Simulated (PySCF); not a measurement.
Gas-phase reaction: 2 SiF3 + 3 SiH4 = 3 SiH2F2 + 2 SiH3

Method: PySCF energies plus ideal-gas RRHO corrections (1 bar). Table values come from the NASA 1993 polynomials. After a fit of one offset per element over all species, the range-separated, M06-2X, PBE0/def2-QZVP and CCSD(T)/def2-TZVPP enthalpies, where run, lie to one side of the table for SiF3 (+99 kJ/mol), SiH2F2 (+16 kJ/mol), SiH3 (-20 kJ/mol): a fault of the table's entry, another state or a shared error of the levels is possible; this was not checked at source. † marks an energy on the PBE0/def2-TZVP geometry and frequencies; other levels use their own. Open shells (unrestricted): SiF3 (multiplicity 2), SiH3 (multiplicity 2); the rest are closed-shell singlets. For this reaction the table lies outside the span of B3LYP, CCSD(T), M06-2X, MP2, PBE0, r2SCAN, ωB97M-V, ωB97X-V in their largest bases here; which side is off was not settled. The table's entry may be an old estimate for SiF3, SiH2F2, SiH3 (not checked at source).

LDA/def2-TZVP† gives ΔH°(298 K) = -4.9 kJ.

### Question
What does PBE/def2-SVP give, and where does the table lie?

### Answer
PBE/def2-SVP: -10.0 kJ. Table: 114.1 kJ.
